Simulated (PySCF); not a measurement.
Z-matrix (Å, degrees):
```
Ti
H 1 1.6754
Br 1 2.3212 2 102.58
Br 1 2.3216 2 102.49 3 -119.81
Br 1 2.3219 2 102.55 4 -120.28
```
Charge 0, multiplicity 1.

Q: What is the computed charge on the central atom (Mulliken), LUMO, charge on the central atom (meta-Löwdin), HOMO–LUMO gap, total energy, HOMO and dipole moment (TPSSh-D3(BJ)/def2-TZVP // TPSS-D3(BJ)/def2-SVP run with PySCF 2.14.0)?

A: 
```json
{
  "charge on the central atom (Mulliken)": "0.86 e",
  "LUMO": "-4.07 eV",
  "charge on the central atom (meta-Löwdin)": "1.04 e",
  "HOMO–LUMO gap": "4.15 eV",
  "total_energy": "-233269.45 eV",
  "HOMO": "-8.22 eV",
  "dipole_moment": "0.42 D"
}
```
